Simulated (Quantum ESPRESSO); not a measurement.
```
CELL_PARAMETERS angstrom
      0.00000     5.77855     5.77855
      5.77855     0.00000     5.77855
      5.77855     5.77855     0.00000
ATOMIC_POSITIONS crystal
  Rb 0.75000 0.75000 0.75000
  Rb 0.25000 0.25000 0.25000
  Na 0.50000 0.50000 0.50000
  Bi 0.00000 0.00000 0.00000
  Br 0.75217 0.24783 0.24783
  Br 0.24783 0.75217 0.75217
  Br 0.24783 0.75217 0.24783
  Br 0.75217 0.24783 0.75217
  Br 0.24783 0.24783 0.75217
  Br 0.75217 0.75217 0.24783
```
The geometry is a computed Materials Project entry, not a measured one. It is Rb2NaBiBr6 in Fm-3m; whether this form has been observed was not checked. Stability against distortions was not tested.

A lattice sum over point charges, one formal value an element (Rb +1, Na +1, Bi +3, Br -1), with no Sternheimer factor, costs far less than a self-consistent run. Taken along the main axis of each site's self-consistent tensor, it gives:

```
site                          V along that axis, point charges (a.u.)
----------------------------  ---------------------------------------
Br (atoms 5, 6, 7, 8, 9, 10)                                    0.034
```

**Question.** How do the values of PBE PAW (JTH datasets; density from pw.x of a modified build of Quantum ESPRESSO, gradients reconstructed from it by a script) compare?

**Answer.** 
```csv
site,"Vzz, PAW (a.u.)",PAW over point charges
Br,2.246,67
```
  Cores are frozen. Against all-electron runs on small test molecules, this scheme's |Vzz| missed by −5 % on Br.
